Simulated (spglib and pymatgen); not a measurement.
```
CELL_PARAMETERS angstrom
      6.42500     0.00000     0.00000
      0.00000     5.12058     0.00000
      0.00000     0.00000     9.76833
ATOMIC_POSITIONS crystal
  Dy 0.18401 0.25000 0.05190
  Dy 0.81599 0.75000 0.94810
  Dy 0.31599 0.75000 0.55190
  Dy 0.68401 0.25000 0.44810
  Dy 0.02604 0.25000 0.71899
  Dy 0.97396 0.75000 0.28101
  Dy 0.47396 0.75000 0.21899
  Dy 0.52604 0.25000 0.78101
  Os 0.22538 0.25000 0.36434
  Os 0.77462 0.75000 0.63566
  Os 0.27462 0.75000 0.86434
  Os 0.72538 0.25000 0.13566
  C  0.96204 0.25000 0.25783
  C  0.03796 0.75000 0.74217
  C  0.53796 0.75000 0.75783
  C  0.46204 0.25000 0.24217
  C  0.32347 0.25000 0.55193
  C  0.67653 0.75000 0.44807
  C  0.17653 0.75000 0.05193
  C  0.82347 0.25000 0.94807
```

Q: Compute the reciprocal basis b1, b2, b3 (a_i·b_j = 2π δ_ij).

A: rows in 1/Å:
```
0.9779  0.0000  0.0000
0.0000  1.2270  0.0000
0.0000  0.0000  0.6432
```

Zone volume 0.7718 Å⁻³.

Q: Reduce the Γ-centred 8×10×6 Monkhorst–Pack mesh by symmetry and time reversal: how many points are left?

A: 120 of 480.

Structure: Materials Project mp-1213167, relaxed with DFT. By spglib and pymatgen, symprec 0.01 Å.
